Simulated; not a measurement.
**MnIn2Se2S2 monolayer: Hubbard U from linear response**

Aim: see how the computed U of Mn in MnIn2Se2S2 monolayer follows the conditions that the steps change.

Program: an electronic-structure code. Level of theory: functionals named at each step; plane waves, U on orthogonalised atomic orbitals unless named otherwise, collinear spin, no spin–orbit coupling. Results are calculated unless marked as measured.

## Step 1: Set-up

The cell holds 7 atoms: 1 Mn, 2 Se, 2 S and 2 In. Its edges and angles: a = 4.073 Å, b = 4.073 Å, c = 24.771 Å, α = 90.0°, β = 90.0°, γ = 120.0°. It derives from MnIn2Se2S2. one layer cut from the bulk crystal, unrelaxed, 15 A of vacuum. Vacuum lies along c.

Structure file:

```cif
data_structure
_symmetry_space_group_name_H-M 'P 1'
_symmetry_Int_Tables_number 1
_cell_length_a 4.0735
_cell_length_b 4.0735
_cell_length_c 24.7713
_cell_angle_alpha 90.000
_cell_angle_beta 90.000
_cell_angle_gamma 120.000
_cell_volume 355.97
loop_
_atom_site_label
_atom_site_type_symbol
_atom_site_fract_x
_atom_site_fract_y
_atom_site_fract_z
_atom_site_occupancy
Mn1 Mn 0.00000 0.00000 0.33675 1
Se2 Se 0.66667 0.33333 0.30277 1
S3 S 0.00000 0.00000 0.43645 1
In4 In 0.66667 0.33333 0.48789 1
S5 S 0.33333 0.66667 0.54730 1
In6 In 0.33333 0.66667 0.64837 1
Se7 Se 0.66667 0.33333 0.69723 1
```

The cell comes from a database of computed structures, and need not be the one that the compound takes in experiment.

## Step 2: Choosing the state

The response depends on the magnetic state, so a state is chosen first, with a typed U.

One start converged, under PBEsol with U = 3.92 eV on Mn d, ortho-atomic projectors.

The input, input.yaml:

```yaml
crystal:
  lattice:
    - [4.073499722, 0.0, 0.0]
    - [-2.036749861, 3.527754241, 0.0]
    - [0.0, 0.0, 24.771321]
  atoms:
    - { symbol: Mn, position: [0.0, 0.0, 0.336747], spin: 4.5 }
    - { symbol: Se, position: [0.666666667, 0.333333333, 0.302769] }
    - { symbol: S, position: [0.0, 0.0, 0.436446] }
    - { symbol: In, position: [0.666666667, 0.333333333, 0.487887] }
    - { symbol: S, position: [0.333333333, 0.666666667, 0.547304] }
    - { symbol: In, position: [0.333333333, 0.666666667, 0.648374] }
    - { symbol: Se, position: [0.666666667, 0.333333333, 0.697231] }
magnetization:
  spin_polarized: true
kpoints:
  mp_grid: { grid: [7, 7, 1] }
hamiltonian:
  xc: pbesol
  hubbard:
    sites: [{ species: Mn, l: d, u_eff: 3.92 }]
    projectors: ortho-atomic
scf:
  occupations: { method: fermi_dirac, width: 0.05 }
output:
  eigenvalues: true
```

Run with:

```sh
$ dft run input.yaml --threads 4 --pin off --max-ram 8192MiB --backend cpu --events-out ev --progress --plain --runs-dir out
```

Numbers of over 12 decimals in the logs are rounded to 6 here.

Log:

```text
Engine: dft, aarch64-unknown-linux-gnu
Pseudopotentials: kind: paw
Pseudopotential: Mn, paw, valence charge 15, recommended cutoff 420 eV (normal), Mn.paw
Pseudopotential: Se, paw, valence charge 16, recommended cutoff 420 eV (normal), Se.paw
Pseudopotential: S, paw, valence charge 6, recommended cutoff 420 eV (normal), S.paw
Pseudopotential: In, paw, valence charge 13, recommended cutoff 420 eV (normal), In.paw
Functional definition: PBEsol
  exchange = pbesol_x
  correlation = pbesol_c
Crystal: 7 atoms, lattice volume = 355.971 Å³
Basis set: ecut = 420 eV, 6911 PW (Γ)
Bands: 54, of which v1, the nominal top of the filled ones, is band 43 counted from 1 (42 counted from 0)
Symmetry: 6 space group operations
Space group: P3m1 (ITA 156), of the structure as read, at distance tolerance 7.1e-5 Å
Magnetic group: BNS 156.49 (UNI 1279), of the structure as read, at distance tolerance 7.1e-5 Å
k-points: 8 of 49 (time reversal used)
Non-local potential: Mn, projectors of the file, l = 0: 3, l = 1: 2, l = 2: 3, l = 3: 1
Non-local potential: Se, projectors of the file, l = 0: 2, l = 1: 2, l = 2: 3, l = 3: 1
Non-local potential: S, projectors of the file, l = 0: 2, l = 1: 2, l = 2: 2
Non-local potential: In, projectors of the file, l = 0: 2, l = 1: 2, l = 2: 2, l = 3: 2
PAW form: soft (Blöchl's): semilocal exchange-correlation on the pseudo side does not see the compensation charge
PAW frozen core: Mn, regenerated for the run's functional, and the local potential with it (the file was generated under x = pbe(κ = 0.804, μ = 0.219515), c = pbe(β = 0.066725))
[...]
Spin contamination: 0.2214 ħ² per cell (⟨S²⟩ above its minimum at these occupations)
Per-site moments (μB) at R_I (Å): [(4.289097, 1.018741), (-0.077631, 1.030388), (-0.010946, 1.018741), (0.00756818, 1.103380), (0.00783216, 1.032750), (-0.00218121, 1.032750), (-0.010584, 1.091048)]
Free energy (F): -27539.526407 eV
Harris-Foulkes:  -27539.526407 eV  (|F-HF|=7.43e-9)
Internal energy: -27539.511212 eV  (E = F + TS)
E sigma→0 (E₀):  -27539.518810 eV
Entropy (-TS):   -0.015195 eV (-2.171 meV/atom)
Fermi energy:    1.281076 eV
--- Per-component energies (eV) ---
  E_band       = -1812.779832
  E_kinetic    = 1228.947589
  E_local      = -53600.011671  (includes V_loc(G=0)·N_el)
  E_nonlocal   = -136.743764
  E_hartree    = 25949.298841
  E_xc         = -931.224001
  E_vxc        = -705.958259  (∫ρ·V_xc dr)
  E_hubbard    = 0.733567  (on-site DFT+U / exact-exchange correction)
  E_vhub       = -8.878132  (the Hubbard potential's part of the band-sum identity)
  E_paw        = -14350.424600  (= ΣΔE_a)
  E_vpaw       = -488.729607  (= ΣTr[D̂ρ^β])
  E_aug_tail   = -0.001157  (compensation charges beyond the density's cutoff)
  E_ewald      = 14297.131729
  E_core_change = 2.782255  (= ΣΔE_core)
  E_smearing   = -0.015195  (= −TS)
  E_closure    = -0.000000  (closes the sum)
  Σ components = -27539.526407   (vs F -27539.526407, Δ=0.00e0)
--- Band table (eV; the first three rows and the last of 16) ---
  k-point 0 ↑: bands = [... 39 lower, -1.1911, -0.9890, -0.9890, 0.0248, 0.8902, 1.7291, 2.0456, 2.0456, ... 7 higher]
  k-point 1 ↑: bands = [... 39 lower, -1.5029, -1.4044, -0.8644, 0.5239, 1.0684, 1.4601, 1.7567, 2.0648, ... 7 higher]
  k-point 2 ↑: bands = [... 39 lower, -1.9511, -1.7330, -0.8639, -0.4094, 0.8057, 1.1775, 1.6476, 1.9738, ... 7 higher]
  k-point 7 ↓: bands = [... 39 lower, 0.3155, 2.1165, 2.2797, 3.3275, 3.7214, 4.4620, 4.4697, 4.6414, ... 7 higher]
Occupation matrices written to <dir>
[key lines of the parts left out:]
SCF converged after 18 iterations
Magnetization: 4.6976 μB (44.8488 up, 40.1512 down)
```

It took 14 s on 4 threads of Arm Neoverse V1, shared host; peak memory 0.95 GiB.

Reading the cycles: dr2 is the Hartree energy of the density residual (eV), the measure of convergence; HF is the Harris–Foulkes estimate of the energy, which meets the free energy F at convergence.

Spin moment in the sphere by atom:

```tsv
atom	spin moment in the sphere (μB)
Mn1	4.29
Se2	-0.08
S3	-0.01
In4	0.01
S5	0.01
In6	0.00
Se7	-0.01
```

## Step 3: PBE, q-mesh 2×2×1

A mesh of wavevectors stands for a supercell in which the shifted site is farther from its images.

input.yaml: that of step 2 with these lines changed.

```diff
@@ -6,3 +6,3 @@
   atoms:
-    - { symbol: Mn, position: [0.0, 0.0, 0.336747], spin: 4.5 }
+    - { symbol: Mn, position: [0.0, 0.0, 0.336747], spin: 4.7 }
     - { symbol: Se, position: [0.666666667, 0.333333333, 0.302769] }
@@ -16,8 +16,9 @@
 kpoints:
-  mp_grid: { grid: [7, 7, 1] }
+  mp_grid: { grid: [6, 6, 1] }
 hamiltonian:
-  xc: pbesol
+  xc: pbe
   hubbard:
-    sites: [{ species: Mn, l: d, u_eff: 3.92 }]
+    sites: [{ species: Mn, l: d, u_eff: linear-response }]
     projectors: ortho-atomic
+    lr: { qmesh: [2, 2, 1] }
 scf:
```

Log:

```text
[...]
davidson cushion auto → off  (block headroom 9 ≥ Hubbard manifold empty extent 3; pin scf.eigensolver.cushion to override)
LR-U cycle 1: input U_eff = [0.000] eV
Crystal: 7 atoms, lattice volume = 355.971 Å³
Basis set: ecut = 420 eV, 6911 PW (Γ)
Bands: 54, of which v1, the nominal top of the filled ones, is band 43 counted from 1 (42 counted from 0)
Symmetry: 6 space group operations
[...]
k-points: 7 of 36 (time reversal used)
[...]
Starting moments: Σ|m| = 4.7 μB on 1 of 7 sites
[...]
iter 1 solved again at ethr=1.08e-2 eV; its pass at ethr=1.00e-1 eV (dr2=9.15e0 eV) is discarded
[...]
SCF iter   9: F=—  HF=-27840.035759 eV  |F-HF|=—  |Δ(HF+E_count)|=   9.12e-5  Δρ=5.68e-4 (↑5.68e-4 ↓3.52e-4)  dr2=4.37e-2  dr2_m=4.67e-5  M=4.622 μB ∫|m|=4.713 μB  β_m=0.30  ethr=3.18e-5  ⟨swp⟩=2.9  Hψ=1407  notcnv=0  defer=9
[...]
spin-set hold released at iteration 9 (site moments contracting): the magnetisation degrees of freedom join the quasi-Newton model from the next iteration; the mixer history was flushed
SCF iter  10: F=—  HF=-27840.107458 eV  |F-HF|=—  |Δ(HF+E_count)|=   7.17e-2  Δρ=7.60e-3 (↑7.60e-3 ↓1.93e-3)  dr2=3.66e0  dr2_m=4.31e-2  M=4.148 μB ∫|m|=4.597 μB  β_m=0.10  ethr=3.18e-5  ⟨swp⟩=7.1  Hψ=2051  notcnv=0  defer=14  recentre
[...]
SCF iter  30: F=-27840.033424 eV  HF=-27840.033424 eV  |F-HF|=3.64e-12  |Δ(HF+E_count)|=  3.64e-12  Δρ=2.09e-8 (↑2.09e-8 ↓1.41e-8)  dr2=8.95e-12  dr2_m=7.43e-13  M=4.599 μB ∫|m|=4.705 μB  ethr=1.79e-12 (applied; sched 1.00e-12)  ⟨swp⟩=2.0  Hψ=1362  notcnv=0
SCF 1 converged in 30 iterations: F = -27840.033424 eV  dr2 = 8.95e-12
[...]
LR-U reference ψ shed before the perturbed-orbit SCFs — 0.08 GiB of wavefunction and exchange-operator storage released
NSCF: frozen V_eff on 7 k-points
[...]
DFPT response loops at q = (0, -0.5, 0) (fractional): preconditioner auto → none (partly filled bands, converged f_vac=0.485); β = 0.30; Broyden in place of MSR1
[...]
LR-U cycle 1: largest |computed − input| of the U and V asked for = 4.6069 eV
LR-U result after 1 cycle(s), on the 2×2×1 q mesh at shift [0, 0, 0]:
  orbit [0]: n₀ = 5.4233, χ₀ = -0.3394 eV⁻¹, χ = -0.1322 eV⁻¹, U = 4.607 eV (written back: yes)
  q = [0.0000, 0.0000, 0.0000], weight 0.2500: sites [0] shifted on 7 pairs of k-points with 54 bands, 9 passes, the loops' stops and last bands leave some 4.5e-5 eV⁻¹ in χ
[...]
SCF 2 converged in 19 iterations: F = -27838.949111 eV  dr2 = 8.40e-10
[...]
SCF converged after 19 iterations
an eigenvalue changed by more than its tolerance at an iteration that met the thresholds in force, so the SCF went on 1 time: the last check found none over its tolerance
Magnetization: 4.6676 μB (44.8338 up, 40.1662 down)
Absolute magnetization: 5.0461 μB (∫|ρ↑−ρ↓|, with the PAW one-centre terms)
[...]
Per-site moments (μB) at R_I (Å): [(4.325847, 1.018741), (-0.101400, 1.030388), (-0.013922, 1.018741), (0.00204099, 1.103380), (0.00539198, 1.032750), (-0.00214066, 1.032750), (-0.00852796, 1.091048)]
Free energy (F): -27838.949111 eV
[...]
Internal energy: -27838.932673 eV  (E = F + TS)
E sigma→0 (E₀):  -27838.940892 eV
Entropy (-TS):   -0.016438 eV (-2.348 meV/atom)
Fermi energy:    1.477196 eV
[...]
--- Band table (eV; the first three rows and the last of 14) ---
  k-point 0 ↑: bands = [... 39 lower, -1.1066, -0.9120, -0.9120, 0.1278, 1.0065, 1.8392, 2.0513, 2.0513, ... 7 higher]
  k-point 1 ↑: bands = [... 39 lower, -1.4875, -1.4276, -0.7784, 0.5878, 0.8940, 1.6644, 1.6776, 2.2402, ... 7 higher]
  k-point 2 ↑: bands = [... 39 lower, -1.9813, -1.7073, -0.8066, -0.7272, 0.8380, 1.0221, 1.6843, 2.0220, ... 7 higher]
  k-point 6 ↓: bands = [... 39 lower, 0.4014, 2.3412, 2.4323, 3.3862, 3.9932, 4.7683, 4.8429, 4.8976, ... 7 higher]
Occupation matrices written to <dir>
```

The job ended after 1.7 min (4 threads; peak memory 1.7 GiB).

Site by site:

```tsv
site	electrons	χ₀ (1/eV)	χ (1/eV)	U (eV)
Mn1	5.423	-0.3394	-0.1322	4.61
```

For Mn1 the on-site elements alone give 1/χ₀ − 1/χ = 4.62 eV, the inverses of the full matrices 4.60 eV, and the program reports 4.61 eV, after an interpolation towards a dense mesh that it makes on unshifted meshes and on single cells of several shells. The state, moments and gap printed next belong to the closing SCF at this U.

Numbers from this step:

```yaml
magnetization: 4.668 μB
final_state: ferromagnetic
largest_moment: 4.326 μB
```

U on Mn is 4.61 eV.

## Step 4: PBE, q-mesh 2×2×1, from U = 3 eV

The response is now measured on a state that already has a U. Where the value that comes out equals the one put in, U is self-consistent.

input.yaml: that of step 3 with these lines changed.

```diff
@@ -20,3 +20,3 @@
   hubbard:
-    sites: [{ species: Mn, l: d, u_eff: linear-response }]
+    sites: [{ species: Mn, l: d, u_eff: linear-response, starting_u: 3.0 }]
     projectors: ortho-atomic
```

Log:

```text
[...]
LR-U cycle 1: input U_eff = [3.000] eV
Crystal: 7 atoms, lattice volume = 355.971 Å³
Basis set: ecut = 420 eV, 6911 PW (Γ)
Bands: 54, of which v1, the nominal top of the filled ones, is band 43 counted from 1 (42 counted from 0)
Symmetry: 6 space group operations
[...]
k-points: 7 of 36 (time reversal used)
[...]
Starting moments: Σ|m| = 4.7 μB on 1 of 7 sites
[...]
SCF iter  23: F=-27839.254591 eV  HF=-27839.254591 eV  |F-HF|=3.64e-11  |Δ(HF+E_count)|=  2.18e-11  Δρ=1.13e-8 (↑1.13e-8 ↓1.02e-8)  dr2=8.79e-12  dr2_m=1.64e-13  M=4.651 μB ∫|m|=4.948 μB  ethr=1.80e-12 (applied; sched 1.00e-12)  ⟨swp⟩=2.0  Hψ=1361  notcnv=0
SCF 1 converged in 23 iterations: F = -27839.254591 eV  dr2 = 8.79e-12
[...]
LR-U cycle 1: largest |computed − input| of the U and V asked for = 1.2329 eV
LR-U result after 1 cycle(s), on the 2×2×1 q mesh at shift [0, 0, 0]:
[...]
SCF 2 converged in 19 iterations: F = -27839.014730 eV  dr2 = 5.49e-10
SCF converged after 19 iterations
[...]
Magnetization: 4.6636 μB (44.8318 up, 40.1682 down)
Absolute magnetization: 5.0245 μB (∫|ρ↑−ρ↓|, with the PAW one-centre terms)
[...]
Per-site moments (μB) at R_I (Å): [(4.308771, 1.018741), (-0.094221, 1.030388), (-0.013221, 1.018741), (0.00197393, 1.103380), (0.00558828, 1.032750), (-0.00210897, 1.032750), (-0.0085191, 1.091048)]
Free energy (F): -27839.014730 eV
[...]
Internal energy: -27838.998567 eV  (E = F + TS)
E sigma→0 (E₀):  -27839.006648 eV
Entropy (-TS):   -0.016162 eV (-2.309 meV/atom)
Fermi energy:    1.479716 eV
[...]
--- Band table (eV; the first three rows and the last of 14) ---
  k-point 0 ↑: bands = [... 39 lower, -1.1011, -0.9049, -0.9049, 0.1387, 1.0150, 1.8462, 2.0702, 2.0702, ... 7 higher]
  k-point 1 ↑: bands = [... 39 lower, -1.4815, -1.4197, -0.7720, 0.6038, 0.9144, 1.6709, 1.6960, 2.2457, ... 7 higher]
  k-point 2 ↑: bands = [... 39 lower, -1.9749, -1.6884, -0.8007, -0.7025, 0.8453, 1.0381, 1.6901, 2.0269, ... 7 higher]
  k-point 6 ↓: bands = [... 39 lower, 0.3869, 2.3431, 2.4310, 3.3892, 3.8624, 4.6299, 4.7138, 4.7629, ... 7 higher]
Occupation matrices written to <dir>
```

Run time: 95 s. Hardware: 4 threads; peak memory 1.7 GiB.

The response of each shell:

```tsv
site	electrons	χ₀ (1/eV)	χ (1/eV)	U (eV)
Mn1	5.309	-0.1640	-0.09669	4.23
```

For Mn1 the on-site elements alone give 1/χ₀ − 1/χ = 4.25 eV, the inverses of the full matrices 4.22 eV, and the program reports 4.23 eV, after an interpolation towards a dense mesh that it makes on unshifted meshes and on single cells of several shells. The state, moments and gap printed next belong to the closing SCF at this U.

This step gave:

```yaml
magnetization: 4.664 μB
final_state: ferromagnetic
largest_moment: 4.309 μB
```

U on Mn is 4.23 eV here against 4.61 eV (-8 %) in the run that differs in the starting U alone (PBE, q-mesh 2×2×1), at 0.94 times its CPU time.

## Step 5: PBE, q-mesh 2×2×1, from U = 1.5 eV

The response is now measured on a state that already has a U. Where the value that comes out equals the one put in, U is self-consistent.

input.yaml: that of step 4 with these lines changed.

```diff
@@ -20,3 +20,3 @@
   hubbard:
-    sites: [{ species: Mn, l: d, u_eff: linear-response, starting_u: 3.0 }]
+    sites: [{ species: Mn, l: d, u_eff: linear-response, starting_u: 1.5 }]
     projectors: ortho-atomic
```

Log:

```text
[...]
LR-U cycle 1: input U_eff = [1.500] eV
Crystal: 7 atoms, lattice volume = 355.971 Å³
Basis set: ecut = 420 eV, 6911 PW (Γ)
Bands: 54, of which v1, the nominal top of the filled ones, is band 43 counted from 1 (42 counted from 0)
Symmetry: 6 space group operations
[...]
k-points: 7 of 36 (time reversal used)
[...]
k-point 0 ↑: bands = [... 39 lower, -1.1035, -0.9081, -0.9081, 0.1338, 1.0112, 1.8431, 2.0617, 2.0617, ... 7 higher]
  k-point 1 ↑: bands = [... 39 lower, -1.4841, -1.4232, -0.7748, 0.5966, 0.9051, 1.6680, 1.6877, 2.2433, ... 7 higher]
  k-point 2 ↑: bands = [... 39 lower, -1.9777, -1.6972, -0.8033, -0.7138, 0.8419, 1.0308, 1.6875, 2.0247, ... 7 higher]
  k-point 6 ↓: bands = [... 39 lower, 0.3934, 2.3424, 2.4317, 3.3880, 3.9201, 4.6907, 4.7708, 4.8225, ... 7 higher]
Occupation matrices written to <dir>
[key lines of the parts left out:]
SCF converged after 18 iterations
Magnetization: 4.6654 μB (44.8327 up, 40.1673 down)
Free energy (F): -27838.985411 eV
Fermi energy:    1.478664 eV
```

The job ended after 94 s (4 threads; peak memory 1.6 GiB).

The response of each shell:

```tsv
site	electrons	χ₀ (1/eV)	χ (1/eV)	U (eV)
Mn1	5.364	-0.2290	-0.1139	4.40
```

For Mn1 the on-site elements alone give 1/χ₀ − 1/χ = 4.41 eV, the inverses of the full matrices 4.38 eV, and the program reports 4.40 eV, after an interpolation towards a dense mesh that it makes on unshifted meshes and on single cells of several shells. The state, moments and gap printed next belong to the closing SCF at this U.

Read from the output:

```yaml
magnetization: 4.665 μB
final_state: ferromagnetic
largest_moment: 4.316 μB
```

U on Mn is 4.40 eV here against 4.23 eV (+4 %) in the run that differs in the starting U alone (PBE, q-mesh 2×2×1, from U = 3 eV), at 1.00 times its CPU time.

## Step 6: PBE, q-mesh 2×2×1, strain in the plane to area × 0.92

A change of volume alters both the overlap and the screening, so U need not stay put.

The cell differs from that of the last finished run.

input.yaml: that of step 5 with these lines changed.

```diff
@@ -2,4 +2,4 @@
   lattice:
-    - [4.073499722, 0.0, 0.0]
-    - [-2.036749861, 3.527754241, 0.0]
+    - [3.9071636754, 0.0, 0.0]
+    - [-1.9535818377, 3.3837029991, 0.0]
     - [0.0, 0.0, 24.771321]
@@ -20,3 +20,3 @@
   hubbard:
-    sites: [{ species: Mn, l: d, u_eff: linear-response, starting_u: 1.5 }]
+    sites: [{ species: Mn, l: d, u_eff: linear-response }]
     projectors: ortho-atomic
```

Log:

```text
[...]
LR-U cycle 1: input U_eff = [0.000] eV
Crystal: 7 atoms, lattice volume = 327.494 Å³
Basis set: ecut = 420 eV, 6491 PW (Γ)
Bands: 54, of which v1, the nominal top of the filled ones, is band 43 counted from 1 (42 counted from 0)
Symmetry: 6 space group operations
[...]
k-points: 7 of 36 (time reversal used)
[...]
k-point 0 ↑: bands = [... 39 lower, -0.5167, -0.2281, -0.2281, 0.8740, 1.7802, 2.8688, 3.0591, 3.0591, ... 7 higher]
  k-point 1 ↑: bands = [... 39 lower, -0.9563, -0.9151, -0.1223, 1.2737, 1.7020, 2.4618, 2.6133, 3.3408, ... 7 higher]
  k-point 2 ↑: bands = [... 39 lower, -1.5398, -1.2043, -0.1964, -0.1848, 1.4306, 1.8334, 2.4649, 2.7434, ... 7 higher]
  k-point 6 ↓: bands = [... 39 lower, 0.9017, 2.9479, 3.3292, 3.7341, 4.4511, 5.3836, 5.5057, 5.5062, ... 7 higher]
Occupation matrices written to <dir>
[key lines of the parts left out:]
SCF converged after 15 iterations
Magnetization: 4.7154 μB (44.8577 up, 40.1423 down)
Free energy (F): -27838.595799 eV
Fermi energy:    2.243182 eV
```

Run time: 92 s. Hardware: 4 threads; peak memory 1.5 GiB; 5.9 min of CPU time.

The response of each shell:

```tsv
site	electrons	χ₀ (1/eV)	χ (1/eV)	U (eV)
Mn1	5.469	-0.3528	-0.1343	4.61
```

For Mn1 the on-site elements alone give 1/χ₀ − 1/χ = 4.61 eV, the inverses of the full matrices 4.61 eV, and the program reports 4.61 eV. The state, moments and gap printed next belong to the closing SCF at this U.

Numbers from this step:

| Property | Result |
| --- | --- |
| magnetization | 4.715 μB |
| final state | ferromagnetic |
| largest moment | 4.235 μB |

U on Mn is 4.61 eV here against 4.61 eV (+0.1 %) in the run that differs in the volume alone (PBE, q-mesh 2×2×1), at 0.91 times its CPU time.

(Continued in part 2 of 3.)

[Logs and program files are shortened in this print: banners, set-up blocks, solver, clock and traceback lines can be left out without a mark of their own.]

[Logs are printed without paths, hosts, clocks, repeated set-up lines and the standing remarks that a program may print on its own settings, such as how far it seeks lower states.]

[Hosts, paths, dates, database ids (printed as entryN), source tags and the programs' standing remarks are cut or masked in the printed files.]

[Where a cell is said to come from a database of computed structures, the database is the Materials Project.]
